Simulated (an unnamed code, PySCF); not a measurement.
Gas-phase reaction (SMILES): C[O][Ge]([F])([F])[F] + F (HF) -> [F][Ge]([F])([F])[F] [tetrafluorogermane] + CO (CH4O) [methanol]; hydrogen fluoride cleaves one Ge-O bond, a model of a ligand-exchange step.

Each molecule is optimised on its own at B3LYP-D3(BJ)/def2-TZVP (unnamed code), one conformer each, not searched for the lowest. Cores are frozen in the correlated levels unless marked. Spin-orbit coupling is left out. The frozen core is the preceding noble-gas configuration, with the filled d and f shells of earlier blocks. Non-relativistic. CBS marks a two-point X^-3 extrapolation of the correlation energy; Hartree-Fock from the larger set. Thermal terms are rigid-rotor harmonic-oscillator values from B3LYP-D3(BJ) frequencies (unnamed code or PySCF) at 298.15 K and 1 atm. 1 Eh = 627.5095 kcal/mol.

```json
[
 {"species": "C[O][Ge]([F])([F])[F]", "E, CCSD(T)/CBS(cc-pVTZ,cc-pVQZ) (unnamed code) (Eh)": "-2490.06418", "E, PBE0-D4/def2-TZVPD (unnamed code + dftd4) (Eh)": "-2491.31844", "H - E (Eh)": "0.05823"},
 {"species": "F (HF)", "E, CCSD(T)/CBS(cc-pVTZ,cc-pVQZ) (unnamed code) (Eh)": "-100.39146", "E, PBE0-D4/def2-TZVPD (unnamed code + dftd4) (Eh)": "-100.39487", "H - E (Eh)": "0.01259"},
 {"species": "[F][Ge]([F])([F])[F]", "E, CCSD(T)/CBS(cc-pVTZ,cc-pVQZ) (unnamed code) (Eh)": "-2474.85159", "E, PBE0-D4/def2-TZVPD (unnamed code + dftd4) (Eh)": "-2476.07688", "H - E (Eh)": "0.01633"},
 {"species": "CO (CH4O)", "E, CCSD(T)/CBS(cc-pVTZ,cc-pVQZ) (unnamed code) (Eh)": "-115.60979", "E, PBE0-D4/def2-TZVPD (unnamed code + dftd4) (Eh)": "-115.64059", "H - E (Eh)": "0.05533"}
]
```

Problem. Work out ΔE and ΔH at 298.15 K at the first level, then ΔH at the second.

Solution. 
1. ΔE = [(-2474.85159) + (-115.60979)] - [(-2490.06418) + (-100.39146)] = -0.00574 Eh = -3.6 kcal/mol at CCSD(T)/CBS(cc-pVTZ,cc-pVQZ).
2. The terms H - E add up to 0.00084 Eh, so ΔH = (-0.00574 + (0.00084))×627.5095 = -3.1 kcal/mol.
3. At PBE0-D4/def2-TZVPD the same steps give ΔE = -2.6 and ΔH = -2.1 kcal/mol, a shift of +1.0 from the first level.
4. These values are not checked against measurement here, since the tables used lack a sound gas-phase enthalpy of formation for at least one species.
